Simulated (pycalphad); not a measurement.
# Phase fractions of Ta-39.7Ti (at.%)

Source of the numbers: pycalphad with the COST 507 light-alloy database (1999); pressure 1 atm. The data set is of 1999 and partly superseded. Phase fractions are per mole of atoms. Diffusion is slow at the low end, where real alloys seldom reach equilibrium.

```csv
T (°C),liquid,bcc,hcp
2427,1.000,-,-
2227,0.259,0.741,-
627,-,1.000,-
427,-,0.737,0.263
227,-,0.634,0.366
```
